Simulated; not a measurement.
AlN (zinc blende; a metastable form), cell Al32N32, begun in the crystal structure [in the run: it stayed crystalline; mean temperature 1426 K (target 1400 K); under uneven stress (diagonal components 0.8 GPa apart)]; MD at a mean temperature of 1426 K and a mean pressure of 0.4 GPa, 2.1 ps sampled (in preparation the cell's shape was held), k-points: Γ only, no spin polarisation or spin-orbit coupling.

Prepared at the same level. The cell wasn't fully relaxed to the target pressure: the run's mean is 0.4 GPa. On the run's last frame a denser k-mesh moved the forces by 0.024 eV/Å rms, the static pressure by 0.21 GPa and the free energy by -15 meV/atom, which is about how far such values are converged. Warnings of the run: stress scf threshold loose, symmetry auto disabled.

**Question.** Predict the density; first peak of g(Al-Al); coordination of Al (bonds up to Al-N 2.86 Å); Kohn-Sham gap at the supercell's Γ point, along the run from PBE run with an electronic-structure code.

**Answer.** 
The density is 3.11 g/cm³. The first peak of g(Al-Al) is 3.13 Å, height 6.2 and the coordination of Al (bonds up to Al-N 2.86 Å) comes out as 4.00 (4-fold 100 %). The Kohn-Sham gap at the supercell's Γ point, along the run comes out as mean 2.53 eV, spread 0.15, from 1.84 to 2.87 eV.
